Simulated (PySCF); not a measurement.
Gas-phase reaction: 6 AlS ⇌ S₆ + 6 Al

Method: PySCF energies plus ideal-gas RRHO corrections (1 bar). † marks an energy on the PBE0/def2-TZVP geometry and frequencies; other levels use their own. Open shells (unrestricted): AlS (multiplicity 2), Al (multiplicity 2); the rest are closed-shell singlets. Spin-orbit splitting is ignored; it lowers the true energy and changes the entropy of Al.

```tsv
level	ΔH°(298 K), kJ
M06-2X/def2-TZVP†	923
PBE/def2-SVP	945
PBE0/def2-QZVP†	848
PBE0/def2-SVP†	(withheld)
PBE0/def2-TZVP	(withheld)
r2SCAN/def2-TZVP†	(withheld)
LDA/def2-TZVP†	856
```

Problem. What belongs in the gaps?

Solution. 
- PBE0/def2-SVP†, ΔH°(298 K), kJ: 946
- PBE0/def2-TZVP, ΔH°(298 K), kJ: 852
- r2SCAN/def2-TZVP†, ΔH°(298 K), kJ: 956
